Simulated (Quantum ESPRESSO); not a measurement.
# Input and output of a self-consistent single point for Ba₂CdS₃ (P1, 24 atoms in the cell) (Quantum ESPRESSO)

Computed with LDA (PZ), GBRV 1.5 ultrasoft (LDA) pseudopotentials (plane waves; Quantum ESPRESSO).

Input as run:

```fortran
&CONTROL
   calculation = 'scf',
   prefix = 'pwscf',
   outdir = './tmp',
   pseudo_dir = './',
   tprnfor = .true.,
   tstress = .true.,
/
&SYSTEM
   ibrav = 0,
   nat = 24,
   ntyp = 3,
   ecutwfc = 40,
   ecutrho = 200,
   occupations = 'smearing',
   smearing = 'gaussian',
   degauss = 0.0036749,
/
&ELECTRONS
   conv_thr = 1.0d-10,
/
ATOMIC_SPECIES
Ba   137.3270  ba_lda_v1.uspp.F.UPF
Cd   112.4140  cd_lda_v1.uspp.F.UPF
S     32.0600  s_lda_v1.4.uspp.F.UPF
ATOMIC_POSITIONS {angstrom}
Ba    2.3556600373    1.0469209154    8.0131571903
Ba    6.5701898448    3.2466199243    9.4368186329
Ba    2.1720604944    3.3247438367   16.7419222021
Ba    6.8952600615    1.0894566527    0.7256393807
Ba    8.2597858736    1.1136175126   13.6657576427
Ba    0.6729696405    3.2792931916    3.8165983092
Ba    5.2333678036    3.3098010988    4.9581723056
Ba    3.8031707846    1.0886808051   12.4492348140
Cd    5.6766552193    3.3162138960   15.1911129268
Cd    3.4422544701    1.0822855412    2.3016584005
Cd    7.9229715690    1.0692889974    6.3766871221
Cd    1.1026263316    3.2373623525   10.9386913452
S     4.4255081504    1.0449221215   15.7886972729
S     4.5938340600    3.3111774613    1.6855462007
S     0.1308549571    3.3441487943    7.0364147970
S     8.9336130763    1.0832367216   10.3579949111
S     5.5931015850    1.0354497670    7.4085769221
S     3.4024545594    3.2944419455    9.9994408142
S     7.9600182539    3.3208076153   16.2167220983
S     1.1029964373    1.1299672962    1.2594230099
S     6.1598418425    3.3316256491   12.7114684959
S     2.8962401357    1.0940679054    4.7718993350
S     7.3873382501    1.1456771150    3.9930141824
S     1.6308665620    3.2600328835   13.5096491346
K_POINTS {automatic}
2 3 1  0 0 0
CELL_PARAMETERS {angstrom}
   9.0269700000     0.0000000000     0.0000000000
   0.0000000000     4.3833200000     0.0000000000
   0.0000000000     0.0000000000    17.4461900000
```

Output (repeated stretches shortened):

```
     G-vector sticks info
     --------------------
     sticks:   dense  smooth     PW     G-vecs:    dense   smooth      PW
     Sum        2249    1801    493               222613   159213   22949

     bravais-lattice index     =            0
     lattice parameter (alat)  =      17.0585  a.u.
     unit-cell volume          =    4658.4600 (a.u.)^3
     number of atoms/cell      =           24
     number of atomic types    =            3
     number of electrons       =       200.00
     number of Kohn-Sham states=          120
     kinetic-energy cutoff     =      40.0000  Ry
     charge density cutoff     =     200.0000  Ry
     scf convergence threshold =      1.0E-10
     mixing beta               =       0.7000
     number of iterations used =            8  plain     mixing
     Exchange-correlation=  SLA  PZ   NOGX NOGC
                           (   1   1   0   0   0   0   0)

     crystal axes: (cart. coord. in units of alat)
               a(1) = (   1.000000   0.000000   0.000000 )
               a(2) = (   0.000000   0.485580   0.000000 )
               a(3) = (   0.000000   0.000000   1.932674 )

     reciprocal axes: (cart. coord. in units 2 pi/alat)
               b(1) = (  1.000000  0.000000  0.000000 )
               b(2) = (  0.000000  2.059391  0.000000 )
               b(3) = (  0.000000  0.000000  0.517418 )

     ./ba_lda_v1.uspp.F.UPF
     Pseudo is Ultrasoft + core correction, Zval = 10.0
     Using radial grid of  907 points,  7 beta functions with:
     Q(r) pseudized with  6 coefficients,  rinner =    1.700   1.700   1.700
                                                       1.700   1.700   1.700
                                                       1.700

     ./cd_lda_v1.uspp.F.UPF
     Pseudo is Ultrasoft + core correction, Zval = 12.0
     Using radial grid of  889 points,  6 beta functions with:
     Q(r) pseudized with  6 coefficients,  rinner =    1.000   1.000   1.000
   [... lines left out ...]
        19        S      tau(  19) = (   0.8818040   0.3678762   1.7964746  )
        20        S      tau(  20) = (   0.1221890   0.1251768   0.1395178  )
        21        S      tau(  21) = (   0.6823820   0.3690746   1.4081656  )
        22        S      tau(  22) = (   0.3208430   0.1211999   0.5286269  )
        23        S      tau(  23) = (   0.8183630   0.1269171   0.4423427  )
        24        S      tau(  24) = (   0.1806660   0.3611436   1.4965874  )

     number of k points=     4  Gaussian smearing, width (Ry)=  0.0037
                       cart. coord. in units 2pi/alat
        k(    1) = (   0.0000000   0.0000000   0.0000000), wk =   0.3333333
        k(    2) = (   0.0000000   0.6864637   0.0000000), wk =   0.6666667
        k(    3) = (  -0.5000000   0.0000000   0.0000000), wk =   0.3333333
        k(    4) = (  -0.5000000   0.6864637   0.0000000), wk =   0.6666667

     Dense  grid:   222613 G-vectors     FFT dimensions: (  80,  40, 150)

     Smooth grid:   159213 G-vectors     FFT dimensions: (  72,  36, 135)

     Initial potential from superposition of free atoms

     starting charge     197.8978, renormalised to     200.0000

     negative rho (up, down):  8.774E-01 0.000E+00
     Self-consistent Calculation

     iteration #  1     ecut=    40.00 Ry     beta= 0.70
     Davidson diagonalization with overlap
     ethr =  1.00E-02,  avg # of iterations =  2.2

     Threshold (ethr) on eigenvalues was too large:
     Diagonalizing with lowered threshold

     Davidson diagonalization with overlap
     ethr =  5.41E-04,  avg # of iterations =  2.0

     negative rho (up, down):  8.281E-01 0.000E+00

     total energy              =   -1312.42813204 Ry
     estimated scf accuracy    <       1.06577083 Ry

     iteration #  2     ecut=    40.00 Ry     beta= 0.70
     Davidson diagonalization with overlap
     ethr =  5.33E-04,  avg # of iterations =  5.2

     negative rho (up, down):  8.198E-01 0.000E+00

     total energy              =   -1312.70616796 Ry
     estimated scf accuracy    <       0.63807658 Ry

     iteration #  3     ecut=    40.00 Ry     beta= 0.70
     Davidson diagonalization with overlap
     ethr =  3.19E-04,  avg # of iterations =  4.8

     negative rho (up, down):  8.154E-01 0.000E+00

     total energy              =   -1312.81946556 Ry
     estimated scf accuracy    <       0.05882212 Ry

   [... 12 blocks of this kind left out ...]

     iteration # 16     ecut=    40.00 Ry     beta= 0.70
     Davidson diagonalization with overlap
     ethr =  1.94E-13,  avg # of iterations =  4.2

     negative rho (up, down):  8.089E-01 0.000E+00

     total energy              =   -1312.84498513 Ry
     estimated scf accuracy    <          1.9E-10 Ry

     iteration # 17     ecut=    40.00 Ry     beta= 0.70
     Davidson diagonalization with overlap
     ethr =  1.00E-13,  avg # of iterations =  2.8

     negative rho (up, down):  8.089E-01 0.000E+00
     End of self-consistent calculation

          k = 0.0000 0.0000 0.0000 ( 19893 PWs)   bands (ev):

   -20.4170 -20.3086 -20.2526 -20.1242 -20.1058 -20.0684 -20.0377 -20.0357
    -6.2650  -6.1962  -6.1692  -6.0775  -6.0562  -5.9407  -5.7891  -5.7377
    -5.7149  -5.5250  -5.4883  -5.4580  -5.4135  -5.3961  -5.3419  -5.3303
    -5.2733  -5.2453  -5.2329  -5.2050  -5.1419  -5.1255  -5.0823  -5.0717
    -5.0258  -4.7418  -4.6859  -4.5698  -4.4857  -4.3627  -4.1233  -4.0214
    -3.9457  -3.7821  -3.7127  -3.5785  -1.4479  -1.4291  -1.3543  -1.3364
    -1.2840  -1.2280  -1.2023  -1.1717  -1.1508  -1.1445  -1.1428  -1.1179
    -1.0842  -1.0820  -1.0552  -1.0486  -1.0340  -0.9965  -0.9651  -0.9271
     2.6521   2.7350   2.9051   3.0753   3.8543   3.9654   4.1301   4.2370
     4.3683   4.5761   4.6399   4.6527   4.7125   4.7818   4.8675   5.0835
     5.1062   5.1962   5.2212   5.2300   5.3089   5.3583   5.4265   5.4338
     5.4593   5.4684   5.5417   5.6658   5.6904   5.7716   5.9339   5.9429
     6.0141   6.1007   6.2129   6.2605   8.1127   8.3146   8.6755   8.7139
     8.7696   8.8426   9.2572   9.4457   9.6692  10.0813  10.1171  10.3411
    10.5741  10.6606  10.6956  10.7164  10.7858  10.8355  10.9613  11.0446

          k = 0.0000 0.6865 0.0000 ( 19881 PWs)   bands (ev):

   -20.4019 -20.2931 -20.2372 -20.1087 -20.0905 -20.0527 -20.0220 -20.0201
    -6.1637  -6.1426  -6.0324  -5.9952  -5.9384  -5.9171  -5.8456  -5.8333
    -5.8083  -5.7183  -5.6603  -5.5465  -5.5361  -5.4945  -5.4271  -5.4081
    -5.3912  -5.3587  -5.3427  -5.3384  -5.2887  -5.2571  -5.1900  -5.1817
    -4.6758  -4.6149  -4.5540  -4.4966  -4.3331  -4.2357  -4.1596  -4.1083
    -4.0478  -3.9305  -3.8176  -3.7075  -1.3330  -1.3130  -1.2514  -1.2393
    -1.2235  -1.2203  -1.1909  -1.1819  -1.1406  -1.1266  -1.1178  -1.1023
    -1.1018  -1.0866  -1.0304  -1.0131  -0.9916  -0.9359  -0.8946  -0.8401
     2.3111   2.4282   2.4963   2.6238   3.7385   3.7693   3.9259   4.0121
     4.3063   4.3966   4.4087   4.4472   4.5527   4.7370   4.7662   4.7982
     4.8185   4.8553   4.9260   4.9938   5.0407   5.0955   5.1446   5.2709
   [... lines left out ...]
     the Fermi energy is     7.7534 ev
!    total energy              =   -1312.84498513 Ry
   [... lines left out ...]
     atom   13 type  3   force =     0.00122992    0.01529991   -0.00235907
     atom   14 type  3   force =     0.01150724   -0.00691498   -0.00157314
     atom   15 type  3   force =    -0.00205762   -0.01508056    0.00075696
     atom   16 type  3   force =    -0.00772127   -0.00486434    0.00001514
     atom   17 type  3   force =     0.00544791    0.00443336    0.00818619
     atom   18 type  3   force =     0.00734758   -0.00329368   -0.00543322
     atom   19 type  3   force =    -0.00363891   -0.00356145   -0.00042635
     atom   20 type  3   force =     0.00471424   -0.00106946    0.00496279
     atom   21 type  3   force =    -0.00306961   -0.00487881   -0.01103483
     atom   22 type  3   force =    -0.00324430    0.00151095    0.00332888
     atom   23 type  3   force =    -0.00318101   -0.00283361   -0.02051317
     atom   24 type  3   force =    -0.00205213    0.00212829   -0.01430130

     Total force =     0.063500     Total SCF correction =     0.000018

     negative rho (up, down):  8.089E-01 0.000E+00
          total   stress  (Ry/bohr**3)                   (kbar)     P=      -36.10
  -0.00025513  -0.00001218  -0.00000496          -37.53       -1.79       -0.73
  -0.00001218  -0.00024523   0.00000301           -1.79      -36.07        0.44
  -0.00000496   0.00000301  -0.00023582           -0.73        0.44      -34.69

   JOB DONE.
```

The run converged in 17 iterations.

The starting cell comes from a database of computed structures (which also holds hypothetical and non-ambient phases and stackings), without a prior relaxation at this level. Its atoms were displaced at random from the sites of space group no. 62. With a pressure of about -4 GPa the cell is away from its equilibrium volume at this level.

Cost on one core of a shared machine: roughly 20 min.
